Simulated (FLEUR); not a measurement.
# ErSF: parallel and opposed starts

A self-consistent run ends on one state, which hangs on the start. Several orders of ErSF are started in FLEUR and their energies compared.

Program: FLEUR MaX-R8.1. Level of theory: PBE with U = 6 eV on Er f; all-electron FLAPW, Dirac cores, scalar-relativistic bands. Results are calculated unless marked as measured.

### 1. Starting point

Symmetry: P4/nmm, No. 129, tetragonal system. The conventional cell has a = 3.746 Å, b = 3.746 Å, c = 6.813 Å, α = 90.00°, β = 90.00°, γ = 90.00°. Er has 4 F at 2.44 Å and 5 S at 2.79 to 2.84 Å nearest. Nearest to S lie 5 Er at 2.79 to 2.84 Å. F has 4 Er at 2.44 Å nearest. Farther neighbours and most contacts between anions are not listed.

Structure file:

```
Er S F
1.0
     3.74610    0.00000    0.00000
     0.00000    3.74610    0.00000
     0.00000    0.00000    6.81340
Er S F
2 2 2
Direct
  0.50000 0.00000 0.22864
  0.00000 0.50000 0.77136
  0.50000 0.00000 0.64490
  0.00000 0.50000 0.35510
  0.00000 0.00000 0.00000
  0.50000 0.50000 0.00000
```

### 2. Run 1 (ferro ++)

The parallel start comes first: it shows whether parallel moments hold. A Hubbard U acts on the open shell, since semilocal functionals spread its electrons too much.

The file n_mmp_mat seeds the f occupations with whole cubic orbitals by Hund's first rule, so that the U acts from the first pass. inpgen writes inp.xml from crystal.txt; cutoffs, mixing, functional, smearing and local orbitals are then set in the file. The k list default-1 (kpts.xml, not shown) is a Γ-centred 6×6×6 mesh; where the ranks do not divide the number of points, some are split in two of half the weight.

Input file inp.xml:

```
<?xml version="1.0" encoding="UTF-8" standalone="no"?>
<fleurInput fleurInputVersion="0.39">
   <comment>
      ErSF
   </comment>
   <calculationSetup>
      <cutoffs Kmax="3.7" Gmax="11.1" GmaxXC="11.1" numbands="0"/>
      <scfLoop itmax="130" minDistance="0.0001" maxIterBroyd="15" imix="Anderson" alpha="0.05" precondParam="0.0" spinf="2.0" sdNocoIR="T"/>
      <coreElectrons ctail="T" frcor="F" kcrel="0" coretail_lmax="0"/>
      <xcFunctional name="pbe" relativisticCorrections="F"/>
      <magnetism jspins="2"/>
      <soc l_soc="F" theta="0.0" phi="0.0" spav="F"/>
      <expertModes spex="0" secvar="F"/>
      <geometryOptimization l_f="F" forcealpha="1.0" forcemix="BFGS" epsdisp="0.00001" epsforce="0.00001"/>
      <ldaU l_linMix="F" mixParam="0.05" spinf="1.0"/>
   </calculationSetup>
   <cell>
      <bzIntegration valenceElectrons="70.0" mode="hist" fermiSmearingEnergy="0.00293995">
         <kPointListSelection listName="default-1"/>
         <xi:include xmlns:xi="http://www.w3.org/2001/XInclude" href="kpts.xml"> </xi:include>
      </bzIntegration>
      <xi:include xmlns:xi="http://www.w3.org/2001/XInclude" href="sym.xml"> </xi:include>
      <bulkLattice scale="1.0">
         <bravaisMatrix>
            <row-1>    7.0791030353640600     0.0000000000000000     0.0000000000000000</row-1>
            <row-2>    0.0000000000000000     7.0791030353640600     0.0000000000000000</row-2>
            <row-3>    0.0000000000000000     0.0000000000000000    12.8754599773496388</row-3>
         </bravaisMatrix>
      </bulkLattice>
   </cell>
   <atomSpecies>
      <species name="Erbium (Er3.000" element="Er" atomicNumber="68">
         <mtSphere radius="2.8" gridPoints="925" logIncrement="0.014"/>
         <atomicCutoffs lmax="10" lnonsphr="8"/>
         <electronConfig flipSpins="F">
            <coreConfig>(1s1/2) (2s1/2) (2p1/2) (2p3/2) (3s1/2) (3p1/2) (3p3/2) (4s1/2) (3d3/2) (3d5/2) (4p1/2) (4p3/2) (4d3/2) (4d5/2)</coreConfig>
            <valenceConfig>(5s1/2) (5p1/2) (5p3/2) (6s1/2) (4f5/2) (4f7/2)</valenceConfig>
            <stateOccupation state="(4f5/2)" spinUp="3.0" spinDown="2.1428571428571"/>
            <stateOccupation state="(4f7/2)" spinUp="4.0" spinDown="2.8571428571429"/>
         </electronConfig>
         <energyParameters s="6" p="6" d="5" f="4"/>
         <ldaU l="3" U="6.0" J="0.0" l_amf="F"/>
         <lo type="SCLO" l="0" n="5" eDeriv="0"/>
         <lo type="SCLO" l="1" n="5" eDeriv="0"/>
      </species>
      <species name="Sulfur (S)" element="S" atomicNumber="16">
         <mtSphere radius="2.33" gridPoints="771" logIncrement="0.015"/>
         <atomicCutoffs lmax="8" lnonsphr="6"/>
         <electronConfig flipSpins="F">
            <coreConfig>(1s1/2) (2s1/2) (2p1/2) (2p3/2)</coreConfig>
            <valenceConfig>(3s1/2) (3p1/2) (3p3/2)</valenceConfig>
            <stateOccupation state="(3p1/2)" spinUp="0.666667" spinDown="0.666667"/>
            <stateOccupation state="(3p3/2)" spinUp="1.333333" spinDown="1.333333"/>
         </electronConfig>
         <energyParameters s="3" p="3" d="3" f="4"/>
      </species>
      <species name="Fluorine (F)" element="F" atomicNumber="9">
         <mtSphere radius="1.62" gridPoints="537" logIncrement="0.02"/>
         <atomicCutoffs lmax="6" lnonsphr="4"/>
         <electronConfig flipSpins="F">
            <coreConfig>(1s1/2)</coreConfig>
            <valenceConfig>(2s1/2) (2p1/2) (2p3/2)</valenceConfig>
            <stateOccupation state="(2p1/2)" spinUp="0.833333" spinDown="0.833333"/>
            <stateOccupation state="(2p3/2)" spinUp="1.666667" spinDown="1.666667"/>
         </electronConfig>
         <energyParameters s="2" p="2" d="3" f="4"/>
      </species>
   </atomSpecies>
   <atomGroups>
      <atomGroup species="Erbium (Er3.000">
         <relPos label="                   1">1.000/4.000 -1.000/4.000 .2286400000</relPos>
         <relPos label="                   2">-1.000/4.000 1.000/4.000 -.2286400000</relPos>
         <force calculate="T" relaxXYZ="TTT"/>
      </atomGroup>
      <atomGroup species="Sulfur (S)">
         <relPos label="                   3">1.000/4.000 -1.000/4.000 -.3551000000</relPos>
         <relPos label="                   4">-1.000/4.000 1.000/4.000 .3551000000</relPos>
         <force calculate="T" relaxXYZ="TTT"/>
      </atomGroup>
      <atomGroup species="Fluorine (F)">
         <relPos label="                   5">-1.000/4.000 -1.000/4.000 .0000000000</relPos>
         <relPos label="                   6">1.000/4.000 1.000/4.000 .0000000000</relPos>
         <force calculate="T" relaxXYZ="TTT"/>
      </atomGroup>
   </atomGroups>
   <output dos="F" band="F" slice="F">
      <bandDOS minEnergy="-.5*Htr" maxEnergy="0.5*Htr" sigma="0.015" storeEVData="T"/>
      <plotting iplot="0" polar="F">
         <plot TwoD="T" vec1="  1.0  0.0  0.0" vec2="  0.0  1.0  0.0" vec3="  0.0  0.0  1.0" zero="  0.0  0.0  0.0" file="plot"/>
      </plotting>
      <moessbauerParams electricFieldGradient="F" isomerShift="F" coreHyperfine="F" valenceHyperfine="F"/>
   </output>
</fleurInput>
```

Input file crystal.txt:

```
ErSF
&input film=F cartesian=F /
3.74610000000  0.00000000000  0.00000000000
0.00000000000  3.74610000000  0.00000000000
0.00000000000  0.00000000000  6.81340000000
1.8897261246
1.0 1.0 1.0

6
68 0.50000000000  0.00000000000  0.22864000000 : 3.000
68 0.00000000000  0.50000000000  0.77136000000 : 3.000
16 0.50000000000  0.00000000000  0.64490000000
16 0.00000000000  0.50000000000  0.35510000000
9 0.00000000000  0.00000000000  0.00000000000
9 0.50000000000  0.50000000000  0.00000000000

&kpt div1=6 div2=6 div3=6 gamma=T /
```

Started as:

```sh
OMP_NUM_THREADS=1 inpgen -f crystal.txt > inpgen.log  # inp.xml is then edited as shown
OMP_NUM_THREADS=1 mpirun -n 4 fleur_MPI > fleur.log
```

Output:

```text
Welcome to FLEUR        (www.flapw.de)
      MaX-Release 8.1          (www.max-centre.eu)

 ========== k-point set info ==========
 Selected k-point list: default-1
 k-point list type: mesh
 6 x 6 x 6
 Number of k points: 40

 ------------Calculation Setup---------------------------
 Number of MPI-tasks      :            4
 Number of PE/node        :            4
 Number of OMP-threads    :            1
 k-points in parallel     :            4
 pe's per k-point         :            1
 No of k-point loops      :           10
 Eigenvalue solver        :       lapack
 Number of basis functions:          608
 Approximate size of matrices (H+S) per k-point:         0.006 GB
 --------------------------------------------------------
 Iteration:     1   Distance:      51.38235154 me/bohr^3
 Iteration:     2   Distance:      47.14197076 me/bohr^3
 Iteration:     3   Distance:      38.19974615 me/bohr^3
 Iteration:     4   Distance:     114.11351608 me/bohr^3
 Iteration:     5   Distance:      66.32811575 me/bohr^3
 Iteration:     6   Distance:      14.50256015 me/bohr^3
 Iteration:     7   Distance:       7.42754010 me/bohr^3
 Iteration:     8   Distance:       6.49729176 me/bohr^3
 Iteration:     9   Distance:       3.75781232 me/bohr^3
 Iteration:    10   Distance:       3.12188209 me/bohr^3
 Iteration:    11   Distance:       2.64444178 me/bohr^3
 Iteration:    12   Distance:       1.98313007 me/bohr^3
 Iteration:    13   Distance:       1.98002119 me/bohr^3
 Iteration:    14   Distance:       1.57112823 me/bohr^3
 Iteration:    15   Distance:       1.50880048 me/bohr^3
 Iteration:    16   Distance:       1.43951350 me/bohr^3
 Iteration:    17   Distance:       0.98259996 me/bohr^3
 Iteration:    18   Distance:       0.54152972 me/bohr^3
 Iteration:    19   Distance:       0.13671954 me/bohr^3
 Iteration:    20   Distance:       0.07175785 me/bohr^3
 Iteration:    21   Distance:       0.12919100 me/bohr^3
 Iteration:    22   Distance:       0.04701032 me/bohr^3
 Iteration:    23   Distance:       0.00780240 me/bohr^3
 Iteration:    24   Distance:       0.00755874 me/bohr^3
 Iteration:    25   Distance:       0.00611604 me/bohr^3
 Iteration:    26   Distance:       0.00143509 me/bohr^3
 Iteration:    27   Distance:       0.00145091 me/bohr^3
 Iteration:    28   Distance:       0.00075653 me/bohr^3
 Iteration:    29   Distance:       0.00008073 me/bohr^3

 ********************************************************************
 Run finished successfully
 Stop message:
   all done
 ********************************************************************

--- out.xml (last complete iteration) ---
<iteration numberForCurrentRun="   29" overallNumber="   29">
         [... left out ...]
         <bandgap value="1.0179772179" units="eV"/>
         <sumValenceSingleParticleEnergies value="-12.4271161468" units="Htr"/>
         <FermiEnergy value="0.2901435232" units="Htr"/>
         <valenceDensity>
            <mtCharges spin="1">
               <mtCharge atomType="1" total="11.5614162" s="1.0910215" p="3.0547113" d="0.3750071" f="7.0230713"/>
               <mtCharge atomType="2" total="2.5132472" s="0.8045630" p="1.6860826" d="0.0190392" f="0.0026370"/>
               <mtCharge atomType="3" total="3.1558759" s="0.8854984" p="2.2675058" d="0.0024749" f="0.0003242"/>
            </mtCharges>
            <mtCharges spin="2">
               <mtCharge atomType="1" total="8.5696156" s="1.0877245" p="3.0478451" d="0.3519691" f="4.0644039"/>
               <mtCharge atomType="2" total="2.5142355" s="0.8053045" p="1.6868871" d="0.0185567" f="0.0025994"/>
               <mtCharge atomType="3" total="3.1594813" s="0.8856721" p="2.2709874" d="0.0024368" f="0.0003147"/>
            </mtCharges>
            <spinDependentCharge spin="1" total="37.9996724" interstitial="3.5385938" mtSpheres="34.4610786"/>
            <spinDependentCharge spin="2" total="32.0003276" interstitial="3.5136629" mtSpheres="28.4866647"/>
            <totalCharge value="70.0000000000"/>
         </valenceDensity>
         [... left out ...]
         <allElectronCharges>
            <spinDependentCharge spin="1" total="95.9996724" interstitial="3.5386250" mtSpheres="92.4610473"/>
            <spinDependentCharge spin="2" total="90.0003276" interstitial="3.5136943" mtSpheres="86.4866333"/>
            <totalCharge value="185.9999999784"/>
         </allElectronCharges>
         <magneticMomentsInMTSpheres units="muBohr">
            <globalMagMoment atomType="1" vec="0.00000   0.00000   2.99180"/>
            <localMagMoment atomType="1" vec="0.00000   0.00000   2.99180"/>
            <globalMagMoment atomType="2" vec="0.00000   0.00000  -0.00099"/>
            <localMagMoment atomType="2" vec="0.00000   0.00000  -0.00099"/>
            <globalMagMoment atomType="3" vec="0.00000   0.00000  -0.00361"/>
            <localMagMoment atomType="3" vec="0.00000   0.00000  -0.00361"/>
         </magneticMomentsInMTSpheres>
         <moessbauerParams unitsHFF="kG" unitsIS="e/bohr^3" unitsEFG="Htr/bohr^2">
         </moessbauerParams>
         <totalEnergy value="   -27198.0556771494" units="Htr">
            <sumOfEigenvalues value="   -16609.8671412628">
               <coreElectrons value="-16597.4400251160"/>
               <valenceElectrons value="-12.4271161468"/>
            </sumOfEigenvalues>
            <densityCoulombPotentialIntegral value="-45707.4960397541"/>
            <densityEffectivePotentialIntegral value="-46531.0851217816"/>
            <chargeDenXCDenIntegral value="-630.7456035958"/>
            <FockExchangeEnergyValence value="0.0000000000"/>
            <FockExchangeEnergyCore value="0.0000000000"/>
            <atomTypeDependentContributions atomType="1">
               <electronNucleiInteractionDifferentMTs value="32369.2310581590"/>
               <MadelungTerm value="-63.6399473097"/>
            </atomTypeDependentContributions>
            <atomTypeDependentContributions atomType="2">
               <electronNucleiInteractionDifferentMTs value="948.8036151796"/>
               <MadelungTerm value="-11.9355752176"/>
            </atomTypeDependentContributions>
            <atomTypeDependentContributions atomType="3">
               <electronNucleiInteractionDifferentMTs value="237.0655933168"/>
               <MadelungTerm value="-6.5468956492"/>
            </atomTypeDependentContributions>
            <dftUCorrection value="-2.4426506366"/>
            <tkbTimesEntropy value="0.0000257835"/>
            <freeEnergy value="-27198.0557029328"/>
            <extrapolationTo0K value="-27198.0556900411"/>
         </totalEnergy>
         <ldaUDensityMatrix>
            <densityMatrixFor spin="1" atomType="1" uIndex="1" l="3" U="6.00000000" J="0.00000000">
               (+1.00254,+0.00000) (+0.00000,+0.00000) (+0.00000,+0.00000) (+0.00000,+0.00000) (-0.00197,+0.00000) (+0.00000,+0.00000) (+0.00000,+0.00000)
               (+0.00000,+0.00000) (+1.00476,+0.00000) (+0.00000,+0.00000) (+0.00000,+0.00000) (+0.00000,+0.00000) (+0.00211,+0.00000) (+0.00000,+0.00000)
               (+0.00000,+0.00000) (+0.00000,+0.00000) (+1.00193,+0.00000) (+0.00000,+0.00000) (+0.00000,+0.00000) (+0.00000,+0.00000) (-0.00197,+0.00000)
               (+0.00000,+0.00000) (+0.00000,+0.00000) (+0.00000,+0.00000) (+1.00462,+0.00000) (+0.00000,+0.00000) (+0.00000,+0.00000) (+0.00000,+0.00000)
               (-0.00197,+0.00000) (+0.00000,+0.00000) (+0.00000,+0.00000) (+0.00000,+0.00000) (+1.00193,+0.00000) (+0.00000,+0.00000) (+0.00000,+0.00000)
               (+0.00000,+0.00000) (+0.00211,+0.00000) (+0.00000,+0.00000) (+0.00000,+0.00000) (+0.00000,+0.00000) (+1.00476,+0.00000) (+0.00000,+0.00000)
               (+0.00000,+0.00000) (+0.00000,+0.00000) (-0.00197,+0.00000) (+0.00000,+0.00000) (+0.00000,+0.00000) (+0.00000,+0.00000) (+1.00254,+0.00000)
            </densityMatrixFor>
            <densityMatrixFor spin="2" atomType="1" uIndex="1" l="3" U="6.00000000" J="0.00000000">
               (+0.38545,+0.00000) (+0.00000,+0.00000) (+0.00000,+0.00000) (+0.00000,+0.00000) (-0.48218,+0.00000) (+0.00000,+0.00000) (+0.00000,+0.00000)
               (+0.00000,+0.00000) (+1.00411,+0.00000) (+0.00000,+0.00000) (+0.00000,+0.00000) (+0.00000,+0.00000) (+0.00241,+0.00000) (+0.00000,+0.00000)
               (+0.00000,+0.00000) (+0.00000,+0.00000) (+0.62736,+0.00000) (+0.00000,+0.00000) (+0.00000,+0.00000) (+0.00000,+0.00000) (-0.48218,+0.00000)
               (+0.00000,+0.00000) (+0.00000,+0.00000) (+0.00000,+0.00000) (+0.03057,+0.00000) (+0.00000,+0.00000) (+0.00000,+0.00000) (+0.00000,+0.00000)
               (-0.48218,+0.00000) (+0.00000,+0.00000) (+0.00000,+0.00000) (+0.00000,+0.00000) (+0.62736,+0.00000) (+0.00000,+0.00000) (+0.00000,+0.00000)
               (+0.00000,+0.00000) (+0.00241,+0.00000) (+0.00000,+0.00000) (+0.00000,+0.00000) (+0.00000,+0.00000) (+1.00411,+0.00000) (+0.00000,+0.00000)
               (+0.00000,+0.00000) (+0.00000,+0.00000) (-0.48218,+0.00000) (+0.00000,+0.00000) (+0.00000,+0.00000) (+0.00000,+0.00000) (+0.38545,+0.00000)
            </densityMatrixFor>
         </ldaUDensityMatrix>
         <ldaUDensityMatrixConvergence>
            <distance spin="1" distance="0.000000"/>
            <distance spin="2" distance="0.000002"/>
         </ldaUDensityMatrixConvergence>
         <densityConvergence units="me/bohr^3">
            <chargeDensity spin="1" distance="0.0000505053"/>
            <chargeDensity spin="2" distance="0.0000449230"/>
            <overallChargeDensity distance="0.0000807345"/>
            <spinDensity distance="0.0000511826"/>
         </densityConvergence>
      </iteration>
```

It took 1.8 min on 4 MPI ranks of Arm Neoverse V1, shared host; peak memory 0.34 GiB.

Spin moment in the muffin-tin sphere by atom:

```
atom  spin moment in the muffin-tin sphere (μB)
 Er1                                       2.99
 Er2                                       2.99
  S3                                       0.00
  S4                                       0.00
  F5                                       0.00
  F6                                       0.00
```

Numbers from this step:

* free energy: -740096.7989 eV
* program's band gap on this mesh (in a metal only a level spacing): 1.018 eV
* magnetization: 5.999 μB
* final state: ferromagnetic

After 29 cycles the largest moment stands at 2.99 μB.

(Continued in part 2 of 3.)

[Logs and program files are shortened in this print: banners, set-up blocks, solver, clock and traceback lines can be left out without a mark of their own.]

[Logs are printed without paths, hosts, clocks, repeated set-up lines and the standing remarks that a program may print on its own settings, such as how far it seeks lower states.]

[Hosts, paths, dates, database ids (printed as entryN), source tags and the programs' standing remarks are cut or masked in the printed files.]

[Where a cell is said to come from a database of computed structures, the database is the Materials Project.]
